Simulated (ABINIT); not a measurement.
```
Se
1.0
    2.19156    -3.79589     0.00000
    2.19156     3.79589     0.00000
    0.00000     0.00000     4.96485
Se
3
Direct
  0.00000   0.22500   0.66667
  0.77500   0.77500   0.00000
  0.22500   0.00000   0.33333
```

Computed with LDA (PW92), norm-conserving pseudopotentials (PseudoDojo nc-sr-04 LDA standard) (plane waves; ABINIT 10.0.3).

The set-up and first iterations of an ABINIT log for Se (P3_121, 3 atoms in the cell):

```
 Symmetries : space group P3_1 2 1 (#152); Bravais hP (primitive hexag.)

 -outvars: echo values of preprocessed input variables --------
            acell      1.8897261329E+00  1.8897261329E+00  1.8897261329E+00 Bohr
          dilatmx      1.08000000E+00
             ecut      3.00000000E+01 Hartree
           ecutsm      5.00000000E-01 Hartree
           enunit           2
           ionmov           3
              ixc           7
         kptrlatt        3    0    0      0    3    0      0    0    2
          kptrlen      1.87644136E+01
            natom           3
            nband          31
            ngfft          48      48      50
             nkpt           6
            nstep          80
             nsym           6
            ntime          40
           ntypat           1
           occopt           3
          optcell           2
            rprim      2.1915551133E+00 -3.7958848038E+00  0.0000000000E+00
   [... lines left out ...]
                       2.2499999902E-01 -1.4618242311E-09  3.3333333187E-01
            znucl       34.00000

== DATASET  1 ==================================================================

 Exchange-correlation functional for the present dataset will be:
  LDA: Perdew-Wang 92 LSD fit to Ceperley-Alder data - ixc=7
 Citation for XC functional:
  J.P.Perdew and Y.Wang, PRB 45, 13244 (1992)

 Real(R)+Recip(G) space primitive vectors, cartesian coordinates (Bohr,Bohr^-1):
 R(1)=  4.1414390 -7.1731827  0.0000000  G(1)=  0.1207310 -0.0697041  0.0000000
 R(2)=  4.1414390  7.1731827  0.0000000  G(2)=  0.1207310  0.0697041  0.0000000
 R(3)=  0.0000000  0.0000000  9.3822068  G(3)=  0.0000000  0.0000000  0.1065847
 Unit cell volume ucvol=  5.5744003E+02 bohr^3
 Angles (23,13,12)=  9.00000000E+01  9.00000000E+01  1.20000000E+02 degrees

 getcut: wavevector=  0.0000  0.0000  0.0000  ngfft=  48  48  50
         ecut(hartree)=     34.992   => boxcut(ratio)=   2.00132

12 -1012 2 -1 1198                            pspcod,pspxc,lmax,lloc,mmax
     nproj     2     2     2

   4.08629887E+03                                ecore*ucvol(ha*bohr**3)

_setup2: Arith. and geom. avg. npw (full set) are    5510.722    5510.696

=== [ionmov= 3] Broyden-Fletcher-Goldfard-Shanno method (forces,Tot energy)

--- Iteration: ( 1/40) Internal Cycle: (1/1)

---SELF-CONSISTENT-FIELD CONVERGENCE--------------------------------------------
--- !BeginCycle
solver: {iscf: 7, nstep: 80, nline: 4, wfoptalg: 0, }
tolerances: {tolvrs: 1.00E-11, }
...

     iter   Etot(hartree)      deltaE(h)  residm     vres2
 ETOT  1  -361.45028166321    -3.615E+02 1.885E+00 3.995E+01
 ETOT  2  -363.35921704163    -1.909E+00 1.201E-02 1.858E+01
 ETOT  3  -363.36236852238    -3.151E-03 7.470E-04 1.057E+00
 ETOT  4  -363.36251711276    -1.486E-04 5.046E-04 1.434E-01
 ETOT  5  -363.36254186567    -2.475E-05 8.563E-04 4.164E-04
```

**Question.** How does the run end?

**Answer.** The relaxation ended unconverged. It gives no final result for the task that was set. The log goes on:

```
 ETOT  6  -363.36254194599    -8.032E-08 2.519E-04 8.326E-06
 ETOT  7  -363.36254194660    -6.070E-10 3.777E-04 2.980E-07
 ETOT  8  -363.36254194663    -3.331E-11 9.846E-05 6.103E-09
 ETOT  9  -363.36254194663    -1.876E-12 2.096E-04 1.336E-10
 ETOT 10  -363.36254194663     6.253E-12 6.792E-05 2.989E-12
 At SCF step   10       vres2   =  2.99E-12 < tolvrs=  1.00E-11 =>converged.

 Cartesian components of stress tensor (hartree/bohr^3)
  sigma(1 1)= -2.12047573E-04  sigma(3 2)=  0.00000000E+00
  sigma(2 2)= -2.12047573E-04  sigma(3 1)=  0.00000000E+00
  sigma(3 3)= -5.95914197E-04  sigma(2 1)=  0.00000000E+00

---OUTPUT-----------------------------------------------------------------------

 Cartesian coordinates (xcart) [bohr]
  9.31823757963754E-01  1.61396611345508E+00  6.25480451355243E+00
  6.41923038627249E+00  0.00000000000000E+00 -1.36857622322702E-08
  9.31823757963754E-01 -1.61396611345508E+00  3.12740224993333E+00
 Reduced coordinates (xred)
 -1.46182423110819E-09  2.24999999018173E-01  6.66666665207973E-01
  7.74999998058179E-01  7.74999998058179E-01 -1.45869330503423E-09
  2.24999999018173E-01 -1.46182423110819E-09  3.33333331874640E-01
 Cartesian forces (fcart) [Ha/bohr]; max,rms= 7.18378E-03 4.14756E-03 (free atoms)
   [... lines left out ...]
 fconv : WARNING -
 Fermi (or HOMO) energy (hartree) =   0.12244   Average Vxc (hartree)=  -0.37015
 Fermi (or HOMO) energy (eV) =   3.33169   Average Vxc (eV)= -10.07217
total_energy        : -3.63364355056187E+02
   [... lines left out ...]
...

     1        0.000000000000      0.015860626855      0.000000000000
     2       -0.015860626855     -0.015860626855      0.000000000000
     3        0.015860626855      0.000000000000      0.000000000000

-Cartesian components of stress tensor (GPa)         [Pressure= -8.8915E+00 GPa]
- sigma(1 1)=  1.32439701E+01  sigma(3 2)=  0.00000000E+00
- sigma(2 2)=  1.32439702E+01  sigma(3 1)=  0.00000000E+00
- sigma(3 3)=  1.86683244E-01  sigma(2 1)=  0.00000000E+00

 Calculation completed.
```

The starting cell has typed, rounded lattice constants, without a prior relaxation at this level. Its lattice was rescaled by up to half a per cent.

The run was DFT, LDA (PW92), plane waves, norm-conserving pseudopotentials (PseudoDojo nc-sr-04 LDA standard). Main settings of its input:

* **pseudos**: [Se.upf]
* **ecut**: 60 Ry
* **ixc**: 7
* **occopt**: 3
* **tsmear**: 0.01 eV
* **ngkpt**: 3 3 2
* **nshiftk**: 1
* **shiftk**: 0 0 0
* **ecutsm**: 0.5 Ha
* **potentials**: PseudoDojo nc-sr-04 LDA standard
* **nband**: 31
* **kptopt**: 1
